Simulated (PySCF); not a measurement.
Gas-phase reaction: MgBr2 + Mg = 2 MgBr

Computed with PySCF and rigid-rotor harmonic-oscillator thermochemistry at 1 bar. Table values come from the NASA 1993 polynomials. † marks an energy on the PBE0/def2-TZVP geometry and frequencies. Open shells (unrestricted): MgBr (multiplicity 2); the rest are closed-shell singlets. Br: all electrons, no relativistic terms. For this reaction the table lies outside the span of B3LYP, CCSD(T), M06-2X, MP2, PBE0, r2SCAN, ωB97M-V, ωB97X-V in their largest bases here; which side is off was not settled. The table's entry may be an old estimate for MgBr2, MgBr (not checked at source).

M06-2X/def2-TZVP† gives ΔH°(298 K) = 127.8 kJ.

Problem. What does r2SCAN/def2-TZVP† give, and where does the table lie?

Solution. r2SCAN/def2-TZVP†: 105.7 kJ. Table: 85.1 kJ.
